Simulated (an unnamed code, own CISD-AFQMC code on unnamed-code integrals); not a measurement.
H3GeN, SMILES `[NH2][GeH]` (excited triplet) (charge 0, multiplicity 3). This triplet is an excited state, 1.86 eV above the relaxed singlet at the level frozen-core CCSD(T)/cc-pVTZ // PBE0-D3(BJ)/def2-TZVP (unnamed code).

Cartesian coordinates (Å):
SMILES: [NH2][GeH]
```xyz
5

N     -0.6704     0.1202    -0.1425
Ge     0.9805    -0.3508     0.5398
H     -1.2842    -0.6452    -0.3869
H     -1.1864     0.8130     0.3831
H      2.1605     0.0628    -0.3934
```
Charge 0, spin multiplicity 3.

Frozen-core energies in cc-pVDZ from the unnamed code at a geometry from PBE0-D3(BJ)/def2-TZVP; the HF reference has <S^2> = 2.01 and the T1 diagnostic is 0.017.

```json
[
 {"level": "HF", "energy (Ha)": "-2131.47460"},
 {"level": "MP2", "energy (Ha)": "-2131.73316"},
 {"level": "CCSD", "energy (Ha)": "-2131.75864"}
]
```

Problem. Estimate the energies of CCSD(T), CCSDT, phaseless AFQMC, CISD trial (own CISD-AFQMC code on the unnamed code integrals; ±0.29 mHa) and CCSDT(Q), and give each level's difference from CCSDT(Q).

Solution. 
```csv
level,energy (Ha),difference from CCSDT(Q) (mHa)
MP2,-2131.73316,35.26
CCSD,-2131.75864,9.78
CCSD(T),-2131.76702,1.40
CCSDT,-2131.76775,0.67
"phaseless AFQMC, CISD trial (own CISD-AFQMC code on the unnamed code integrals; ±0.29 mHa)",-2131.76785,0.57
CCSDT(Q),-2131.76842,0.00
```
